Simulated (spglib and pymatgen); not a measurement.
Simulated powder pattern, Co Kα, λ = 1.79026 Å (kinematic, ideal powder, no thermal factors, no anomalous dispersion; the 14 strongest lines at most, above 1 %, up to 2θ = 90°):

```csv
2θ (°),I/Imax (%)
26.42,51
26.57,100
37.81,20
37.82,80
38.05,19
46.72,22
46.92,21
54.73,14
61.54,20
61.68,9.7
61.77,19
62.02,9.2
68.29,14
68.61,14
```

**Question.** To which candidate does the pattern belong?
A. CdI2, P-3m1 (No. 164), a = b = 4.2919 Å, c = 43.3968 Å, α = β = 90.00°, γ = 120.00°
B. CsI, Pmmn, origin choice 1 (No. 59), a = 5.5254 Å, b = 7.8331 Å, c = 5.4914 Å, α = β = γ = 90.00°
C. Cs7O, P-6m2 (No. 187), a = b = 16.6837 Å, c = 9.3218 Å, α = β = 90.00°, γ = 120.00°
D. CdI2, P-3m1 (No. 164), a = b = 4.2823 Å, c = 42.9438 Å, α = β = 90.00°, γ = 120.00°

**Answer.** B, CsI, Pmmn, origin choice 1 (No. 59), a = 5.5254 Å, b = 7.8331 Å, c = 5.4914 Å, α = β = γ = 90.00°

Other candidates: Cs7O, DFT-relaxed, Materials Project mp-561735; CdI2, DFT-relaxed, Materials Project mp-567402; CdI2, DFT-relaxed, Materials Project mp-567483.

The structure is the DFT-relaxed one (GGA, GGA+U or r2SCAN) of Materials Project entry mp-1444738. Worked out with spglib and pymatgen to 0.01 Å.
